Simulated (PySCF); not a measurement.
Gas-phase reaction: 2 GeHCl + 2 HBr = GeBr₂ + GeH₄ + Cl₂

Computed with PySCF and rigid-rotor harmonic-oscillator thermochemistry at 1 bar. † marks an energy on the PBE0/def2-TZVP geometry and frequencies. MP2 and CCSD(T) freeze the core. All species are closed-shell singlets. Br, Ge: all electrons, no relativistic terms. GeHCl: computed as isolated molecules; such fragments, hydroxides, amides, oligomers or adducts are transient or little studied in the gas. MP2 isn't extrapolated to the basis-set limit; its ΔH°(298 K) is -6.1 kJ in def2-SVP and -22.1 kJ in def2-TZVPP. CCSD(T) isn't extrapolated to the basis-set limit; its ΔH°(298 K) is 7.5 kJ in def2-SVP and -12.5 kJ in def2-TZVPP. The harmonic model lacks anharmonicity and excited electronic states, which grow with temperature; levels with a mode under 35 cm⁻¹ are left out. Soft modes under 120 cm⁻¹ make the harmonic entropy rough for GeBr₂.

ΔH° and ΔS° at 298 K: CCSD(T)/def2-TZVPP† -13 kJ, -167 J/K; HF/def2-TZVP† 17 kJ, -167 J/K; M06-2X/def2-TZVP† -15 kJ, -167 J/K; MP2/def2-SVP† -6 kJ, -167 J/K; PBE0/def2-SVP† -10 kJ, -167 J/K.

Q: With the heat capacities included, give log10 K (1 bar) at 500, 800, 1000, 1600, 2000 K from CCSD(T)/def2-TZVPP†, HF/def2-TZVP†, M06-2X/def2-TZVP†, MP2/def2-SVP†, PBE0/def2-SVP†.

A: 
```
T (K)  CCSD(T)/def2-TZVPP†  HF/def2-TZVP†  M06-2X/def2-TZVP†  MP2/def2-SVP†  PBE0/def2-SVP†
-----  -------------------  -------------  -----------------  -------------  --------------
500                   -7.5          -10.6               -7.2           -8.1            -7.7
800                   -8.0           -9.9               -7.8           -8.4            -8.1
1000                  -8.1           -9.7               -8.0           -8.4            -8.2
1600                  -8.3           -9.2               -8.2           -8.5            -8.3
2000                  -8.3           -9.1               -8.2           -8.4            -8.3
```
